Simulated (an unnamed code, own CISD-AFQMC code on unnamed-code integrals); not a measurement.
CH3Al, SMILES `[CH][AlH2]` (excited singlet) (charge 0, multiplicity 1). This singlet is an excited state, 0.80 eV above the relaxed triplet at the level composite: frozen-core CCSD(T) with HF/cc-pVQZ and the correlation energy extrapolated as X^-3 from cc-pVTZ and cc-pVQZ, plus CCSDT(Q) minus CCSD(T) in cc-pVDZ // PBE0-D3(BJ)/def2-TZVP (unnamed code).

Cartesian coordinates (Å):
SMILES: [CH][AlH2]
```xyz
5

C      1.1558    -0.1065    -0.0030
Al    -0.6818     0.0621     0.0143
H      2.2313    -0.1991    -0.0979
H     -1.2216     1.5439     0.1470
H     -1.4837    -1.3003    -0.0604
```
Charge 0, multiplicity 1.

Frozen-core correlation energies in cc-pVDZ at a geometry from PBE0-D3(BJ)/def2-TZVP, on an HF energy of -281.37449 Ha (<S^2> = 0.00, restricted and unstable towards unrestricted orbitals). Wave-function levels are from the unnamed code, the walk from an own CISD-AFQMC code on the unnamed code integrals (time step 0.005/Ha, trial state from CCSD amplitudes, largest double 0.14).

```tsv
level	correlation energy (mHa)
MP2	-169.5
CCSD	-210.7
CCSD(T)	-216.6
CCSDT(Q)	-219.1
```

**Question.** What correlation energy does phaseless AFQMC give, and where does it lie among these levels?

**Answer.** -219.2 ± 0.2 mHa (one standard error). AFQMC minus each level: MP2 -49.7 mHa, CCSD -8.6 mHa, CCSD(T) -2.6 mHa, CCSDT(Q) -0.1 mHa.
